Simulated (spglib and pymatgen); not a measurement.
Li$_{4}$H$_{6}$Os: trigonal, a = 8.1917 Å, b = 8.1917 Å, c = 10.0894 Å, α = 90.00°, β = 90.00°, γ = 120.00°.

Question: Give the spacings of the planes (230) and (3 1 -1) and the angle between them.

Answer: d(230) = 1.628 Å, d(3 1 -1) = 1.931 Å, angle between normals 25.1°; both lie in the zone [-3 2 -7].

Question: Give the spacings of the planes (100) and (1 2 -2) and the angle between them.

Answer: d(100) = 7.094 Å, d(1 2 -2) = 2.368 Å, angle between normals 48.1°; both lie in the zone [011].

Question: Compute d for (-2 0 3) and (331) and their interplanar angle.

Answer: d(-2 0 3) = 2.441 Å, d(331) = 1.353 Å, angle between normals 119.5°; both lie in the zone [-9 11 -6].

Coordinates from mp-642996 of the Materials Project (computed, not measured). Analysis: spglib and pymatgen, 0.01 Å.
